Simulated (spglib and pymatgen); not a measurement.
```cif
data_B4ReV3
_chemical_formula_sum 'V3 Re1 B4'
_space_group_name_H-M_alt 'Pmm2'
_space_group_IT_number 25
_space_group_name_Hall 'P 2 -2'
_cell_length_a 2.98299
_cell_length_b 3.05247
_cell_length_c 8.10220
_cell_angle_alpha 90.000
_cell_angle_beta 90.000
_cell_angle_gamma 90.000
loop_
_atom_site_label
_atom_site_type_symbol
_atom_site_symmetry_multiplicity
_atom_site_Wyckoff_symbol
_atom_site_fract_x
_atom_site_fract_y
_atom_site_fract_z
_atom_site_occupancy
V1 V 1 b 0.00000 0.50000 0.64560 1
V2 V 1 d 0.50000 0.50000 0.36020 1
V3 V 1 c 0.50000 0.00000 0.85220 1
Re1 Re 1 a 0.00000 0.00000 0.15070 1
B1 B 1 a 0.00000 0.00000 0.44150 1
B2 B 1 b 0.00000 0.50000 0.92920 1
B3 B 1 d 0.50000 0.50000 0.05560 1
B4 B 1 c 0.50000 0.00000 0.56510 1
```

Q: Compute the powder pattern for Cu Kα radiation (λ = 1.54184 Å).

A: Simulated powder pattern, Cu Kα, λ = 1.54184 Å (kinematic, ideal powder, no thermal factors, no anomalous dispersion; the 30 strongest lines at most, above 1 %, up to 2θ = 90°):

```tsv
2θ (°)	d (Å)	I/Imax (%)	hkl
10.92	8.102	100	(001)
21.94	4.051	27	(002)
29.26	3.052	12	(010)
29.95	2.983	11	(100)
31.31	2.856	47	(011)
31.97	2.799	20	(101)
33.17	2.701	9.6	(003)
36.87	2.438	14	(012)
37.44	2.402	64	(102)
42.37	2.133	9.5	(110)
43.88	2.063	75	(111)
44.74	2.026	18	(004)
44.81	2.023	45	(013)
45.29	2.002	7.7	(103)
48.21	1.888	13	(112)
54.78	1.676	13	(104)
54.84	1.674	18	(113)
60.68	1.526	11	(020)
62.25	1.491	9.9	(200)
63.31	1.469	6.8	(114)
70.24	1.340	7.2	(121)+(210)
71.34	1.322	9.3	(211)
73.37	1.290	18	(115)
73.52	1.288	17	(122)
74.59	1.272	4.3	(212)
77.61	1.230	5.7	(106)
78.46	1.219	6.7	(024)
79.87	1.201	6.4	(204)
79.91	1.200	16	(213)
86.19	1.128	7.2	(124)
```

Coordinates from mp-1216475 of the Materials Project (computed, not measured). By spglib and pymatgen, symprec 0.01 Å.
